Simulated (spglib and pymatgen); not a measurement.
# PrCo₄B in P6/mmm

Space group P6/mmm (No. 191); a = 5.122 Å, b = 5.122 Å, c = 6.836 Å, α = 90.00°, β = 90.00°, γ = 120.00°

| atom | site | symmetry | x | y | z |
|---|---|---|---|---|---|
| Pr | 1b | 6/mmm | 0.0000 | 0.0000 | 0.5000 |
| Pr | 1a | 6/mmm | 0.0000 | 0.0000 | 0.0000 |
| Co | 6i | 2mm | 0.5000 | 0.5000 | 0.2898 |
| Co | 2c | -6m2 | 0.3333 | 0.6667 | 0.0000 |
| B | 2d | -6m2 | 0.3333 | 0.6667 | 0.5000 |

All Pr atoms are moved by 0.15 Å along [010], the rest is kept.

### Question
What space group results, and how do the sites split?

### Answer
Orthorhombic, point group mm2 (order 4, from 24), Pearson symbol oS24. Geometry alone; nothing is said of energy. Sites in one of the equivalent settings:

Space group Amm2 (No. 38); a = 6.836 Å, b = 8.871 Å, c = 5.122 Å, α = β = γ = 90.00°

```csv
atom,site,symmetry,x,y,z
Pr,2b,mm2,0.5000,0.5000,0.5293
Pr,2a,mm2,0.0000,0.0000,0.0293
Co,4c,.m.,0.2898,0.0000,0.5000
Co,8f,1,0.2898,0.2500,0.2500
Co,4d,m..,0.0000,0.3333,0.0000
B,4e,m..,0.5000,0.1667,0.5000
```

The structure is the DFT-relaxed one (GGA, GGA+U or r2SCAN) of Materials Project entry mp-11610. By spglib and pymatgen, symprec 0.01 Å.
